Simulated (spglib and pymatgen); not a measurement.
Simulated powder pattern, Fe Kα, λ = 1.93735 Å (kinematic, ideal powder, no thermal factors, no anomalous dispersion; the 14 strongest lines at most, above 1 %, up to 2θ = 90°):

```csv
2θ (°),I/Imax (%)
14.80,100
42.45,19
48.67,34
55.12,7.8
58.89,7.8
62.03,1.7
67.43,12
75.06,9.0
77.02,6.5
80.19,2.5
82.56,3.1
```

Pick the candidate that matches the pattern.
(A) PbS, R3m, hexagonal axes (No. 160), a = b = 4.2253 Å, c = 10.3558 Å, α = β = 90.00°, γ = 120.00°
(B) VS2, R-3m, hexagonal axes (No. 166), a = b = 3.1802 Å, c = 22.5600 Å, α = β = 90.00°, γ = 120.00°
(C) MoS2, P-6m2 (No. 187), a = b = 3.1841 Å, c = 17.3346 Å, α = β = 90.00°, γ = 120.00°
(D) V2O5, C2/c (No. 15), a = 12.0512 Å, b = 4.7243 Å, c = 5.3924 Å, α = γ = 90.00°, β = 103.65°

B, VS2, R-3m, hexagonal axes (No. 166), a = b = 3.1802 Å, c = 22.5600 Å, α = β = 90.00°, γ = 120.00°

Other candidates: PbS, DFT-relaxed, Materials Project mp-1057015; V2O5, DFT-relaxed, Materials Project mp-542844; MoS2, DFT-relaxed, Materials Project mp-1023924.

The structure is the DFT-relaxed one (GGA, GGA+U or r2SCAN) of Materials Project entry mp-1424931. Worked out with spglib and pymatgen to 0.01 Å.
